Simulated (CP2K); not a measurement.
CP2K 2026.2, DFT, PBE, Gaussian and plane waves, DZVP-MOLOPT bases, GTH-PBE potentials: LiPt, atoms displaced (from the phase in space group 187, mp-11807), 2 atoms. Basis and mesh were picked for this test and aren't claimed converged.

| Item | Value |
|---|---|
| cell | 2.75, 2.75, 4.17 Å; 90, 90, 120° |
| distance to the nearest atom | 2.58 to 2.58 Å |
| task | scf |
| basis | Li=DZVP-MOLOPT-SR-GTH-q3 Pt=DZVP-MOLOPT-SR-GTH-q18 |
| GLOBAL/RUN_TYPE | ENERGY_FORCE |
| GLOBAL/PRINT_LEVEL | LOW |
| QS/METHOD | GPW |
| QS/EPS_DEFAULT | 1e-12 |
| MGRID/CUTOFF | 400 Ry |
| MGRID/REL_CUTOFF | 50 Ry |
| SCF/SCF_GUESS | ATOMIC |
| SCF/EPS_SCF | 1e-06 |
| SCF/MAX_SCF | 150 |
| SCF/DIAGONALIZATION/ALGORITHM | STANDARD |
| SCF/ADDED_MOS | 6 |
| SCF/SMEAR/METHOD | FERMI_DIRAC |
| SCF/SMEAR/ELECTRONIC_TEMPERATURE | [K] 1000 |
| KPOINTS/SCHEME | MONKHORST-PACK 12 12 8 |
| KPOINTS/GAMMA_CENTERED | T |
| GLOBAL/PREFERRED_DIAG_LIBRARY | ELPA (default) |
| MGRID/NGRIDS | 4 (default) |
| basis functions | 32 |

Settings of this run: SCF/MIXING/METHOD = KERKER_MIXING, SCF/MIXING/ALPHA = 0.15, SCF/MIXING/NBUFFER = 8, SCF/MIXING/BETA = 0.5, SCF/MIXING/NMIXING = 2, SCF/MIXING/NSKIP = 0; 2 ranks.

```
step        method  convergence  change of energy (Ha)
----  ------------  -----------  ---------------------
1      NoMix/Diag.   0.31665114              -1.28E+02
2     Kerker/Diag.   0.15909126              -1.35E+00
3     Kerker/Diag.   0.06975119               7.83E-01
4     Kerker/Diag.   0.04149336               4.39E-01
5     Kerker/Diag.   0.02286466               2.64E-01
6     Kerker/Diag.   0.01297914               1.49E-01
7     Kerker/Diag.   0.00766831               8.25E-02
8     Kerker/Diag.   0.00476055               4.52E-02
9     Kerker/Diag.   0.00312227               2.46E-02
10    Kerker/Diag.   0.00216477               1.34E-02
11    Kerker/Diag.   0.00157991               7.28E-03
12    Kerker/Diag.   0.00120412               3.97E-03
13    Kerker/Diag.   0.00094929               2.18E-03
14    Kerker/Diag.   0.00076716               1.21E-03
…                …            …                      …
29    Kerker/Diag.   0.00006233              -1.42E-06
30    Kerker/Diag.   0.00005317              -1.68E-06
31    Kerker/Diag.   0.00004538              -1.81E-06
32    Kerker/Diag.   0.00003874              -1.85E-06
33    Kerker/Diag.   0.00003309              -1.82E-06
34    Kerker/Diag.   0.00002827              -1.76E-06
35    Kerker/Diag.   0.00002416              -1.67E-06
36    Kerker/Diag.   0.00002066              -1.56E-06
…                …            …                      …
49    Kerker/Diag.   0.00000278              -3.79E-07
50    Kerker/Diag.   0.00000239              -3.32E-07
51    Kerker/Diag.   0.00000205              -2.90E-07
52    Kerker/Diag.   0.00000176              -2.52E-07
53    Kerker/Diag.   0.00000152              -2.19E-07
54    Kerker/Diag.   0.00000130              -1.90E-07
55    Kerker/Diag.   0.00000112              -1.65E-07
56    Kerker/Diag.   0.00000097              -1.42E-07
```

It converged after 56 SCF steps.

Task: The cycle is slow. Which setting should be changed?

Result: One answer among several that fit: SCF/MIXING/METHOD = BROYDEN_MIXING (14 SCF steps), all else kept. With more settings changed, the fewest of all runs of this system: SCF/MIXING/METHOD = BROYDEN_MIXING, SCF/MIXING/ALPHA = 0.8 (10). The first change moves the result by: energy under 0.001 meV/atom, forces (largest component) under 0.001 meV/Å. Counts are of single runs.
